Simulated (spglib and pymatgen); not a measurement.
**Ho$_{5}$Zr$_{3}$(Ni$_{4}$As$_{3}$)$_{4}$: one structure**

The cell below is in an arbitrary setting: basis, origin, orientation and order of atoms are not standard.

```yaml
crystal:
  lattice:
    - [8.32701, -10.44819, 0.15636]
    - [6.93071, -3.90816, -10.73404]
    - [8.85375, -0.89682, -9.17220]
  atoms:
    - { symbol: As, position: [0.15403, 0.49225, 0.07107] }
    - { symbol: As, position: [0.98123, 0.66505, 0.72547] }
    - { symbol: As, position: [0.63503, 0.01125, 0.59007] }
    - { symbol: As, position: [0.94323, 0.70305, 0.20647] }
    - { symbol: As, position: [0.77043, 0.87585, 0.37927] }
    - { symbol: As, position: [0.63963, 0.50665, 0.57567] }
    - { symbol: As, position: [0.81623, 0.33005, 0.39827] }
    - { symbol: As, position: [0.46223, 0.68405, 0.22087] }
    - { symbol: As, position: [0.10823, 0.03805, 0.04427] }
    - { symbol: As, position: [0.28483, 0.86145, 0.39827] }
    - { symbol: As, position: [0.46223, 0.68405, 0.75227] }
    - { symbol: As, position: [0.28943, 0.35685, 0.41727] }
    - { symbol: Ho, position: [0.28133, 0.36495, 0.71737] }
    - { symbol: Ho, position: [0.46223, 0.18405, 0.07917] }
    - { symbol: Ho, position: [0.64313, 0.00315, 0.89827] }
    - { symbol: Ho, position: [0.79556, 0.35072, 0.06493] }
    - { symbol: Ho, position: [0.12889, 0.01738, 0.73160] }
    - { symbol: Ni, position: [0.98123, 0.66505, 0.53817] }
    - { symbol: Ni, position: [0.73863, 0.90765, 0.17467] }
    - { symbol: Ni, position: [0.64423, 0.50205, 0.20657] }
    - { symbol: Ni, position: [0.18583, 0.46045, 0.89827] }
    - { symbol: Ni, position: [0.94323, 0.70305, 0.01917] }
    - { symbol: Ni, position: [0.27053, 0.87575, 0.58027] }
    - { symbol: Ni, position: [0.10213, 0.54415, 0.41727] }
    - { symbol: Ni, position: [0.46223, 0.68405, 0.39827] }
    - { symbol: Ni, position: [0.34133, 0.30495, 0.25837] }
    - { symbol: Ni, position: [0.58313, 0.06315, 0.37927] }
    - { symbol: Ni, position: [0.65393, 0.49235, 0.77197] }
    - { symbol: Ni, position: [0.82233, 0.82395, 0.77737] }
    - { symbol: Ni, position: [0.46223, 0.18405, 0.62187] }
    - { symbol: Ni, position: [0.83593, 0.31035, 0.58997] }
    - { symbol: Ni, position: [0.28023, 0.86605, 0.02457] }
    - { symbol: Ni, position: [0.08853, 0.05775, 0.21627] }
    - { symbol: Zr, position: [0.02483, 0.12145, 0.39827] }
    - { symbol: Zr, position: [0.89963, 0.24665, 0.83567] }
    - { symbol: Zr, position: [0.46223, 0.68405, 0.96087] }
```

**Question.** What is the symmetry of this crystal? Give space group, standard cell and sites.

**Answer.** Hexagonal, point group -6m2, Pearson symbol hP36; the primitive cell holds 36 atoms. Sites, in one of the equivalent choices of origin:

Space group P-62m (No. 189); a = b = 12.780 Å, c = 3.899 Å, α = β = 90.00°, γ = 120.00°

| atom | site | symmetry | x | y | z |
|---|---|---|---|---|---|
| Ho | 3g | m2m | 0.8191 | 0.8191 | 0.5000 |
| Ho | 2c | -6.. | 0.3333 | 0.6667 | 0.0000 |
| Zr | 3f | m2m | 0.0000 | 0.5626 | 0.0000 |
| Ni | 3g | m2m | 0.2764 | 0.2764 | 0.5000 |
| Ni | 6j | m.. | 0.1917 | 0.3737 | 0.0000 |
| Ni | 6k | m.. | 0.1209 | 0.4810 | 0.5000 |
| Ni | 1a | -62m | 0.0000 | 0.0000 | 0.0000 |
| As | 3f | m2m | 0.1774 | 0.1774 | 0.0000 |
| As | 6k | m.. | 0.3082 | 0.4810 | 0.5000 |
| As | 3f | m2m | 0.0000 | 0.3540 | 0.0000 |

The structure is the DFT-relaxed one (GGA, GGA+U or r2SCAN) of Materials Project entry mp-1205128. Analysis: spglib and pymatgen, 0.01 Å.
